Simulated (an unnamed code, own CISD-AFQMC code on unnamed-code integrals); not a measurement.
H4Si2, SMILES `[SiH][SiH3]` (lower singlet) (charge 0, multiplicity 1). This singlet lies 0.59 eV below the relaxed triplet at the level composite: frozen-core CCSD(T) with HF/cc-pVQZ and the correlation energy extrapolated as X^-3 from cc-pVTZ and cc-pVQZ, plus CCSDT(Q) minus CCSD(T) in cc-pVDZ // PBE0-D3(BJ)/def2-TZVP (unnamed code).

Cartesian coordinates (Å):
```xyz
6

Si     1.6692     0.8381     0.2371
Si    -0.5744     0.0952    -0.0508
H      2.1118    -0.6059     0.0116
H     -0.8564    -0.7492     1.1521
H     -1.5947     1.1787    -0.0887
H     -0.7555    -0.7570    -1.2614
```
Charge 0, multiplicity 1.

Frozen-core energies in cc-pVDZ from the unnamed code at a geometry from PBE0-D3(BJ)/def2-TZVP; the HF reference has <S^2> = 0.00 (restricted, and unstable towards unrestricted orbitals) and the T1 diagnostic is 0.015.

| level | energy (Ha) | difference from CCSDTQ (mHa) |
|---|---|---|
| HF | -580.11518 | 243.71 |
| MP2 | -580.30240 | 56.49 |
| CCSD | -580.35117 | 7.72 |
| CCSD(T) | -580.35728 | 1.61 |
| CCSDT | -580.35854 | 0.35 |
| CCSDT(Q) | -580.35885 | 0.04 |
| phaseless AFQMC, CISD trial (own CISD-AFQMC code on the unnamed code integrals; ±0.20 mHa) | -580.35890 | -0.01 |
| CCSDTQ | -580.35889 | 0.00 |
